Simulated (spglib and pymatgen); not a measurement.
# Ce$_{2}$Fe$_{12}$Co$_{5}$: one structure

A powder of Ce2Fe12Co5 is trigonal.

Simulated powder pattern, Cu Kα, λ = 1.54184 Å (kinematic, ideal powder, no thermal factors, no anomalous dispersion; the 18 strongest lines at most, above 1 %, up to 2θ = 90°):

```tsv
2θ (°)	I/Imax (%)
25.43	7.0
30.12	37
31.04	11
36.97	39
37.84	28
42.95	64
43.03	100
43.28	33
43.72	18
43.80	12
48.40	26
61.74	11
62.43	16
62.62	16
62.96	11
70.80	14
78.71	16
79.22	16
```

Problem. Assign Miller indices and find the cell.

Solution. Centring R, a = 8.423 Å, b = 8.423 Å, c = 12.543 Å, α = 90.00°, β = 90.00°, γ = 120.00°. Lines: 25.43° (0 2 -2 1), 30.12° (1 1 -2 3), 31.04° (1 0 -1 4), 36.97° (3 0 -3 0), 37.84° (0 2 -2 4), 42.95° (2 2 -4 0), 43.03° (3 0 -3 3)+(0 3 -3 3), 43.28° (0006), 43.72° (2 1 -3 4), 43.80° (2 0 -2 5), 48.40° (2 2 -4 3), 61.74° (2 1 -3 7), 62.43° (1 4 -5 3)+(4 1 -5 3), 62.62° (2 2 -4 6), 62.96° (3 2 -5 4), 70.80° (3 3 -6 3), 78.71° (6 0 -6 0), 79.22° (3 0 -3 9)+(0 3 -3 9). The structure behind the pattern has space group R-3m, hexagonal axes (No. 166); the lines alone need not fix it.

Structure: Materials Project mp-1188210, relaxed with DFT. Worked out with spglib and pymatgen to 0.01 Å.
